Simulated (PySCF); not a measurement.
Gas-phase reaction: AlCl2OH + Al + OH → Al2O2 + 2 HCl

Method: PySCF energies (xtb for GFN2) plus ideal-gas RRHO corrections (1 bar). S°(298 K) at PBE0/def2-TZVP differs from the NASA 1993 table for Al2O2 (-11 J/mol/K); whether the harmonic model or the table's entry is off was not settled. † marks an energy on the PBE0/def2-TZVP geometry and frequencies; other levels use their own. CCSD(T) freezes the core. Open shells (unrestricted): Al (multiplicity 2, electronic degeneracy 6), OH (multiplicity 2, electronic degeneracy 4); the rest are closed-shell singlets. GFN2 has no spin-polarisation term. Spin-orbit splitting is ignored; it lowers the true energy and changes the entropy of Al, OH. AlCl2OH: computed as isolated molecules; such fragments, hydroxides, amides, oligomers or adducts are transient or little studied in the gas. CCSD(T) isn't extrapolated to the basis-set limit; its ΔH°(298 K) is -169.0 kJ in def2-SVP and -198.3 kJ in def2-TZVPP. The harmonic model lacks anharmonicity and excited electronic states, which grow with temperature; levels with a mode under 35 cm⁻¹ are left out. Strong static correlation: Al2O2. Warning, large T1 diagnostic: Al2O2 (CCSD(T)/def2-TZVPP†). Warning, point group unlike the PBE0 one: AlCl2OH (GFN2-xTB).

ΔH° and ΔS° at 298 K: BLYP/def2-TZVP† -228 kJ, -28 J/K; CCSD(T)/def2-TZVPP† -198 kJ, -28 J/K; GFN2-xTB -483 kJ, -28 J/K.

Problem. With the heat capacities included, give log10 K (1 bar) at 600, 800, 1400, 1600, 2500 K from BLYP/def2-TZVP†, CCSD(T)/def2-TZVPP†, GFN2-xTB.

Solution. 
```tsv
T (K)	BLYP/def2-TZVP†	CCSD(T)/def2-TZVPP†	GFN2-xTB
600	18.3	15.7	40.5
800	13.2	11.3	29.9
1400	6.7	5.5	16.2
1600	5.6	4.6	13.9
2500	2.7	2.1	8.1
```
